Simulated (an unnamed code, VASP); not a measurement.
**Zr2WCSe2O2 (2H-WSe2 under Zr2CO2 MXene, AC) in two plane-wave programs**

Wanted: the spread between two codes on one cell, functional and k mesh. The structure shown is the start of the unnamed-code relaxation below; VASP solves that cell, so the two are compared at the walk's first step.

Calculated with the unnamed code; plane waves, with VASP 6.6.1 beside it; PBE with D4.

### 1. The structure

The cell holds 8 atoms: 2 Se, 1 W, 2 O, 2 Zr and 1 C. Its edges and angles: a = 3.304 Å, b = 3.305 Å, c = 54.393 Å, α = 90.0°, β = 90.0°, γ = 120.0°. Vacuum lies along c.

Structure file:

```cif
data_structure
_symmetry_space_group_name_H-M 'P 1'
_symmetry_Int_Tables_number 1
_cell_length_a 3.3045
_cell_length_b 3.3045
_cell_length_c 54.3933
_cell_angle_alpha 90.000
_cell_angle_beta 90.000
_cell_angle_gamma 120.000
_cell_volume 514.38
loop_
_atom_site_label
_atom_site_type_symbol
_atom_site_fract_x
_atom_site_fract_y
_atom_site_fract_z
_atom_site_occupancy
Se1 Se 0.33333 0.66667 0.39251 1
Se2 Se 0.33333 0.66667 0.46128 1
W3 W 0.00000 0.00000 0.42689 1
O4 O 0.00000 0.00000 0.51643 1
O5 O 0.33333 0.66667 0.60749 1
Zr6 Zr 0.33333 0.66667 0.53810 1
Zr7 Zr 0.00000 0.00000 0.58582 1
C8 C 0.66667 0.33333 0.56196 1
```

### 2. The unnamed code: relaxation, PBE with D4

The unnamed code runs on its default PAW (the set named soft_2) files.

The two programs are compared at the cell with which this relaxation starts, whose forces are those of its first step.

File input.yaml:

```yaml
crystal:
  lattice:
    - [3.3045, 0.0, 0.0]
    - [-1.65225, 2.8617809468, 0.0]
    - [0.0, 0.0, 54.3932947311]
  atoms:
    - { symbol: Se, position: [0.3333333333, 0.6666666667, 0.3925116157] }
    - { symbol: W, position: [0.0, 0.0, 0.4268940516] }
    - { symbol: Se, position: [0.3333333333, 0.6666666667, 0.4612764874] }
    - { symbol: O, position: [0.0, 0.0, 0.5164303445] }
    - { symbol: Zr, position: [0.3333333333, 0.6666666667, 0.5381006924] }
    - { symbol: C, position: [0.6666666667, 0.3333333333, 0.5619593643] }
    - { symbol: Zr, position: [0.0, 0.0, 0.5858180363] }
    - { symbol: O, position: [0.3333333333, 0.6666666667, 0.6074883843] }
  periodic: [true, true, false]
kpoints:
  mp_grid: { grid: [12, 12, 1] }
hamiltonian:
  xc: pbe
  dispersion: d4
scf:
  occupations: { method: fermi_dirac, width: 0.05 }
  convergence: { dr2_threshold: 1.0e-09 }
relax:
  f_tol: 0.004
  max_steps: 90
  cell: {}
output:
  write_potential: true
  write_density: true
  volumetric_format: npy
```

Launch:

```
$ dft run input.yaml --threads 4 --pin off --max-ram 6144MiB --backend cpu --events-out ev --progress --plain --runs-dir out
```

Numbers of over 12 decimals in the logs are rounded to 6 here.

Output:

```text
Warning: relax.cell: scf.convergence.dr2_threshold = 1e-9 eV is looser than the 1.69996098172e-10 eV advised for a relaxation that steers and ends on the stress (1e-10 eV for each atom of the cell: 8, times the square of relax.cell.stress_2d_tol = 0.05 N/m over 21.7 Å (the atoms' height at the walk's start and 5 Å past either face), 2.305e-2 GPa, over a crystal's default 0.05). What an SCF threshold leaves in a stress goes as its square root, and in the free energy as the threshold itself, and one threshold admits the most on a small cell: [figures from the program's tests cut] Set scf.convergence.dr2_threshold to 1.69996098172e-10 eV or tighter. [rest of the remark cut]
Engine: dft, aarch64-unknown-linux-gnu
Pseudopotentials: kind: paw
Pseudopotential: Se, paw, valence charge 16, recommended cutoff 420 eV (normal), Se.paw
Pseudopotential: W, paw, valence charge 14, recommended cutoff 420 eV (normal), W.paw
Pseudopotential: O, paw, valence charge 6, recommended cutoff 420 eV (normal), O.paw
Pseudopotential: Zr, paw, valence charge 12, recommended cutoff 420 eV (normal), Zr.paw
Pseudopotential: C, paw, valence charge 4, recommended cutoff 420 eV (normal), C.paw
Functional definition: PBE
  parameter kappa = 0.804
  parameter beta = 0.066725
  exchange = pbe_x(kappa = kappa, mu = beta*pi^2/3)
  correlation = pbe_c(beta = beta)
Crystal: 8 atoms, lattice volume = 514.384 Å³
Basis set: ecut = 420 eV, 10189 PW (Γ), exchange–correlation on 48×48×750 points (8 copies of the dense FFT grid, shifted against one another)
Bands: 52, of which v1, the nominal top of the filled ones, is band 43 counted from 1 (42 counted from 0)
Symmetry: 6 space group operations
Space group: P3m1 (ITA 156), of the structure as read, at distance tolerance 8.0e-5 Å
k-points: 19 of 144 (time reversal used)
Non-local potential: Se, projectors of the file, l = 0: 2, l = 1: 2, l = 2: 3, l = 3: 1
Non-local potential: W, projectors of the file, l = 0: 3, l = 1: 2, l = 2: 2, l = 3: 1
Non-local potential: O, projectors of the file, l = 0: 2, l = 1: 2, l = 2: 1
Non-local potential: Zr, projectors of the file, l = 0: 3, l = 1: 2, l = 2: 2, l = 3: 2
Non-local potential: C, projectors of the file, l = 0: 2, l = 1: 2, l = 2: 1
PAW form: soft (Blöchl's): semilocal exchange-correlation on the pseudo side does not see the compensation charge
PAW one-centre angular grid: Se, 590 points (default); XC on 64 Gauss nodes
PAW one-centre angular grid: W, 590 points (default); XC on 64 Gauss nodes
PAW one-centre angular grid: O, 110 points (default); XC on 64 Gauss nodes
PAW one-centre angular grid: Zr, 590 points (default); XC on 64 Gauss nodes
PAW one-centre angular grid: C, 110 points (default); XC on 64 Gauss nodes
Initial density: superposition of atomic densities (neutral atoms: chi_scale 0, normalization atom), corrected by the library's trained network
Initial wavefunctions: pseudopotential atomic-orbital guess
Functional: x = pbe(κ = 0.804, μ = 0.219515), c = pbe(β = 0.066725)
SCF iter   1: F=—  HF=-31085.001507 eV  |F-HF|=—  |Δ(HF+E_count)|=         —  Δρ=2.80e-3  dr2=9.21e-1  ethr=1.77e-3  ⟨swp⟩=11.9  Hψ=5616  notcnv=0  defer=2
preconditioner: auto → Resta (q_TF=auto, 2.025 Å⁻¹)  ε∞=2.6  [insulator: Δε(μ)=0.752 eV  Ē_g=8.290 eV  σ=0.050 eV  W_gap=1.00  n_scr=34 (ndim 8)  ℏωp=10.6 eV  f_vac=0.726  D(μ)=0.00/eV (n_scr^D=0)  ε∞_Penn≈2.6  vacuum switching on, ρ_ref=5.0e-3 e/Å³]
SCF iter   2: F=—  HF=-31085.597962 eV  |F-HF|=—  |Δ(HF+E_count)|=   5.96e-1  Δρ=1.26e-2  dr2=6.17e1  ethr=1.07e-3  ⟨swp⟩=4.0  Hψ=1679  notcnv=0  defer=41  recentre
preconditioner: auto → LDOS  [metal: Δε(μ)=0.037 eV  Ē_g=8.342 eV  σ=0.050 eV  W_gap=0.18  n_scr=34 (ndim 8)  ℏωp=10.6 eV  f_vac=0.727  D(μ)=6.44/eV (n_scr^D=26)  β→1.0]
SCF iter   3: F=—  HF=-31084.990482 eV  |F-HF|=—  |Δ(HF+E_count)|=   6.07e-1  Δρ=2.30e-3  dr2=7.85e-1  ethr=1.07e-3  ⟨swp⟩=3.9  Hψ=1584  notcnv=0  defer=37
SCF iter   4: F=—  HF=-31084.962860 eV  |F-HF|=—  |Δ(HF+E_count)|=   2.76e-2  Δρ=2.17e-3  dr2=7.16e-1  ethr=9.12e-4  ⟨swp⟩=1.7  Hψ=1194  notcnv=0  defer=37
SCF iter   5: F=—  HF=-31084.924084 eV  |F-HF|=—  |Δ(HF+E_count)|=   3.88e-2  Δρ=1.47e-3  dr2=4.02e-1  ethr=8.33e-4  ⟨swp⟩=1.9  Hψ=1091  notcnv=0  defer=39
SCF iter   6: F=—  HF=-31084.897752 eV  |F-HF|=—  |Δ(HF+E_count)|=   2.63e-2  Δρ=7.46e-4  dr2=3.53e-2  ethr=4.67e-4  ⟨swp⟩=2.2  Hψ=1314  notcnv=0  defer=44
[...]
SCF iter   2: F=—  HF=-31086.427100 eV  |F-HF|=—  |Δ(HF+E_count)|=   2.90e-4  Δρ=9.51e-6  dr2=1.53e-7  ethr=3.27e-10  ⟨swp⟩=4.7  Hψ=2913  notcnv=0
SCF iter   3: F=—  HF=-31086.427100 eV  |F-HF|=—  |Δ(HF+E_count)|=   1.06e-7  Δρ=5.35e-6  dr2=6.67e-8  ethr=1.78e-10  ⟨swp⟩=2.9  Hψ=1607  notcnv=0
SCF iter   4: F=—  HF=-31086.427100 eV  |F-HF|=—  |Δ(HF+E_count)|=   2.52e-8  Δρ=9.89e-7  dr2=1.43e-8  ethr=7.75e-11  ⟨swp⟩=2.9  Hψ=1707  notcnv=0
SCF iter   5: F=—  HF=-31086.427100 eV  |F-HF|=—  |Δ(HF+E_count)|=  3.60e-10  Δρ=3.91e-7  dr2=2.13e-9  ethr=1.67e-11  ⟨swp⟩=3.0  Hψ=1471  notcnv=0
SCF iter   6: F=-31086.427100 eV  HF=-31086.427100 eV  |F-HF|=1.35e-9  |Δ(HF+E_count)|=  5.09e-11  Δρ=2.22e-7  dr2=1.05e-10  ethr=1.16e-12  ⟨swp⟩=17.6  Hψ=8161  notcnv=0
SCF 9 converged in 6 iterations: F = -31086.427100 eV  dr2 = 1.05e-10
relax step   9: F+E_penalty+E_count = -31086.42710041 eV  Δ(F+E_penalty+E_count) = +1.378e-3 eV  max|allowed force component| = 7.803e-4 eV/Å  Δτ_max = 0.0000 Å  P = -0.016 N/m  Ω = 510.749 Å³  fix = [c, alpha, beta]  reactions: c -0.000 N/m  stress off target by 1.61e-2 N/m on what of the cell is left free  SCF on the basis re-selected at this cell (its energy is not comparable with the rows above)  (6 SCF iters)
basis re-selected at this cell: Δ(F+E_penalty+E_count) = +1.378e-3 eV, ΔP = -0.017 N/m vs the last step (what re-selecting the basis moved, of the pressure what is left beyond the Pulay correction that the steps carried, after the strain that the cell walked since its last selection, with what the two solves' SCF thresholds leave and, on support functions, any second-order correction that the steps lacked; it is no m [...]
WARN: The output density's exchange-correlation potential varies sharply where the density is thin. Do not read a vacuum level from v_tot or v_xc, or from such a field of the output density. On a cell that repeats whose density bears no net charge and no dipole along the vacuum's axis use v_es (v_loc + v_h of the components); under efield.dipole_correction with no amplitude use v_es + v_field, which holds any externa [...]
SCF converged after 6 iterations
Free energy (F): -31086.427100 eV
Harris-Foulkes:  -31086.427100 eV  (|F-HF|=1.35e-9)
Internal energy: -31086.427094 eV  (E = F + TS)
E sigma→0 (E₀):  -31086.427097 eV
Entropy (-TS):   -0.000006 eV (-0.001 meV/atom)
Fermi energy:    -4.744157 eV
--- Per-component energies (eV) ---
  E_band       = -2541.043785
  E_kinetic    = 1798.674391
  E_local      = -669136.621227  (includes V_loc(G=0)·N_el)
  E_nonlocal   = -914.321654
  E_hartree    = 333352.698105
  E_xc         = -999.100811
  E_vxc        = -1071.128542  (∫ρ·V_xc dr)
  E_paw        = -18706.155587  (= ΣΔE_a)
  E_vpaw       = 76.953331  (= ΣTr[D̂ρ^β])
  E_aug_tail   = 0.003745  (compensation charges beyond the density's cutoff)
  E_ewald      = 323520.570271
  E_disp       = -2.174325  (pairwise vdW)
  E_smearing   = -0.000006  (= −TS)
  E_closure    = -0.000000  (closes the sum)
  Σ components = -31086.427100   (vs F -31086.427100, Δ=0.00e0)
--- Forces (eV/Å), atoms counted from 1 ---
  atom   1  Se     0.00000000     0.00000000     0.00034798
  atom   2  W      0.00000000    -0.00000000    -0.00009914
  atom   3  Se     0.00000000     0.00000000    -0.00001372
  atom   4  O      0.00000000    -0.00000000    -0.00050378
  atom   5  Zr    -0.00000000    -0.00000000     0.00057441
  atom   6  C      0.00000000    -0.00000000     0.00019958
  atom   7  Zr    -0.00000000     0.00000000     0.00027537
  atom   8  O      0.00000000     0.00000000    -0.00078021
  max |Σ_I F_I| component: 4.88e-7 eV/Å
--- 2D stress c σ (N/m, compression-positive) ---
       -0.016094       0.000000       0.000000
        0.000000      -0.016094      -0.000000
        0.000000      -0.000000      -0.000000
  P = ½ c Tr σ = -0.0161 N/m
--- Band table (eV; the first three rows and the last of 19) ---
  k-point 0: bands = [... 39 lower, -6.3575, -5.4498, -5.2364, -5.2364, -3.3844, -3.3844, -2.9517, -2.2180, ... 5 higher]
  k-point 1: bands = [... 39 lower, -6.2054, -5.7886, -5.4963, -5.4894, -3.3884, -3.0605, -2.8597, -2.4776, ... 5 higher]
  k-point 2: bands = [... 39 lower, -6.4665, -6.1332, -5.9299, -5.7328, -3.7020, -3.0368, -2.6258, -2.5535, ... 5 higher]
  k-point 18: bands = [... 39 lower, -7.5210, -7.4801, -7.4758, -5.1843, -3.5464, -3.0917, -2.3858, -2.3329, ... 5 higher]
  the weakly bound empty levels are not read free of the cell's end (no_gap_told)
--- Relaxed structure (8 steps of the walk, 8 accepted, 1 SCFs on fresh bases) ---
  F+E_penalty+E_count = -31086.42710041 eV   max|allowed force component| = 7.803e-4 eV/Å   (the final SCF, on the basis selected at the relaxed cell)
  cell:  # Å, volume = 510.7488 Å³
    - [3.292802, -4.328971658213354e-19, 0]
    - [-1.646401, 2.851651, 0]
    - [0, 0, 54.3932947311]
  atoms:
    - { symbol: Se, position: [0.333333, 0.666667, 0.402098] }
    - { symbol: W, position: [-7.954518214697395e-17, 1.7636355338020336e-17, 0.433003] }
    - { symbol: Se, position: [0.333333, 0.666667, 0.463830] }
    - { symbol: O, position: [-8.359674323004054e-17, 1.7636355338019778e-17, 0.515889] }
    - { symbol: Zr, position: [0.333333, 0.666667, 0.532651] }
    - { symbol: C, position: [0.666667, 0.333333, 0.558279] }
    - { symbol: Zr, position: [-8.44294030591239e-17, 1.7636355338019245e-17, 0.583909] }
    - { symbol: O, position: [0.333333, 0.666667, 0.600819] }
```

It took 3 min on 4 threads of Arm Neoverse V1, shared host; peak memory 1.2 GiB.

The column dr2 measures how far the density is from self-consistency, as an energy; F and HF (Harris–Foulkes) agree once it is small.

(Part 1 of 2 ends here.)

[Lines on the potential files, build, host, timing and source positions are cut from VASP's logs without a mark.]

[Logs are printed without paths, hosts, clocks, repeated set-up lines and the standing remarks that a program may print on its own settings, such as how far it seeks lower states.]

[Hosts, paths, dates, database ids (printed as entryN), source tags and the programs' standing remarks are cut or masked in the printed files.]

[VASP runs that did not converge can be left out without a line of their own.]
